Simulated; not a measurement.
We look at the energy of configuration A over configuration B. The value is E(A) − E(B).

Cell A: a stack of composition Sc2CO2 on the in-plane vectors of Sc (hcp, P6₃/mmc) (0001), but not a cut of that crystal, 5 atoms, hexagonal cell of 3.32 Å (9.5 Å²), symmetry P-3m1, 4.1 Å thick under 16 Å of vacuum, so it may be strained; planes from bottom to top: O | Sc | C | Sc | O; foreign atoms: C bound to 6 Sc at 2.32 Å; two times O bound to 3 Sc at 2.06 Å; a model cell; spin state with PBE: run without spin, k-point mesh 16×16×1.
```yaml
crystal:
  lattice:
    - [3.31781, 0.00000, 0.00000]
    - [1.65890, 2.87330, 0.00000]
    - [0.00000, 0.00000, 19.99742]
  atoms:
    - { symbol: C, position: [0.00000, 0.00000, 0.50000] }
    - { symbol: Sc, position: [0.33333, 0.33333, 0.56582] }
    - { symbol: Sc, position: [0.66667, 0.66667, 0.43418] }
    - { symbol: O, position: [0.00000, 0.00000, 0.60310] }
    - { symbol: O, position: [0.00000, 0.00000, 0.39690] }
```

Cell B: a stack of composition Sc2CO2 on the in-plane vectors of Sc (hcp, P6₃/mmc) (0001), but not a cut of that crystal, 5 atoms, hexagonal cell of 3.32 Å (9.5 Å²), symmetry P-3m1, 4.7 Å thick under 15 Å of vacuum, so it may be strained; planes from bottom to top: O | Sc | C | Sc | O; foreign atoms: C bound to 6 Sc at 2.52 Å; two times O bound to 3 Sc at 2.04 Å; a model cell; partly filled levels (a metallic host or states in the gap) with PBE; spin state with PBE: run without spin, k-point mesh 16×16×1.
```xyz
5
Lattice="3.3178 0.0000 0.0000 1.6589 2.8733 0.0000 0.0000 0.0000 19.9974" Properties=species:S:1:pos:R:3 pbc="T T T"
C      0.0000     0.0000     9.9987
Sc     1.6589     0.9578    11.6365
Sc     3.3178     1.9155     8.3609
O      3.3178     1.9155    12.3412
O      1.6589     0.9578     7.6562
```

All numbers come from an electronic-structure code, plane waves with PAW, its PAW set soft_1, cutoff 420 eV, 500 eV for r2SCAN. The structures are at rest with PBE, within the held lattices; other levels are single points on them. Neutral cells; Fermi-Dirac smearing of at most 0.10 eV in the solids, energies taken to zero width. The lattices are those relaxed with PBE or held as stated, so at other levels the solids can be strained, which adds to the spread. A dispersion term (D3(BJ), or D4 for r2SCAN) was computed beside these levels and is taken off wherever the name lacks it. No zero-point or thermal terms. No structure search was made; lower ones may exist. No correction for cell size. Cell A has symmetry P-3m1 and got no random move, so less symmetric positions, which may lie lower, weren't tried. Cell B has symmetry P-3m1 and got no random move, so less symmetric positions, which may lie lower, weren't tried.

### Question
What value does PBE give?

### Answer
-0.52 eV for A less B, so A lies lower.

### Question
List the value at the remaining levels and say how far they part.

### Answer
| Level | value (eV) | less PBE |
|---|---|---|
| r2SCAN | -0.59 | -0.07 |

The levels span 0.07 eV, from r2SCAN (-0.59) to PBE (-0.52).
